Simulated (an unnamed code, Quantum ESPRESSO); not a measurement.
Code comparison for HgPd (P1, 8 atoms in the cell)

Self-consistent single point, at a second geometry (lattice scaled by 0.98). First geometry:

```
HgPd
1.0
    5.32332     0.00000     0.00000
    0.00000     5.32332     0.00000
    0.00000     0.00000     5.32332
Hg Pd
4 4
Direct
  0.84990   0.65944   0.34177
  0.65245   0.34103   0.84717
  0.34174   0.84420   0.65778
  0.15565   0.15857   0.15632
  0.14549   0.35032   0.65177
  0.35354   0.65124   0.14965
  0.65731   0.15363   0.34721
  0.84392   0.84155   0.84833
```

Shared settings, as the unnamed code writes them: kpoints.mp_grid.grid = 3 3 3; scf.occupations.method = fermi_dirac; scf.occupations.width = 0.1 eV. Potentials and cutoffs stand in the table.

```csv
code,model,ΔF from the first geometry (meV/atom),pressure (GPa),largest force (eV/Å),cutoff
unnamed code,"PBEsol, PAW files made with PBE",-33.6,-1.46,0.345,420 eV
Quantum ESPRESSO,"PBEsol, SSSP 1.1.2 efficiency (PBE) pseudopotentials",-36.8,-2.01,0.342,60 Ry
```

Size of the force on each atom (eV/Å): Sizes of forces hide their directions.

```csv
code,Hg1,Hg2,Hg3,Hg4,Pd5,Pd6,Pd7,Pd8
unnamed code,0.100,0.222,0.178,0.147,0.290,0.345,0.097,0.137
Quantum ESPRESSO,0.099,0.222,0.177,0.146,0.286,0.342,0.097,0.135
```

On the unnamed code's run: spin-orbit coupling is off. Spin polarisation is off.

The spread over the programs that give each value: ΔF from the first geometry within 3.2 meV/atom; pressure within 0.55 GPa; largest force within 0.003 eV/Å.

The unnamed code's pressure is given at a fixed set of plane waves, as the other plane-wave codes print theirs; with its correction for the finite basis it is -1.41 GPa.

The shared mesh is coarse (it stands for a supercell whose shortest vector is 16 Å), so the values are not converged in it.

The starting cell comes from a database of computed structures (which also holds hypothetical and non-ambient phases and stackings), without a prior relaxation at this level. Its atoms were displaced at random from the sites of space group no. 198. For this run, on top of that: lattice scaled by 0.98.

Keys are those of the unnamed code.
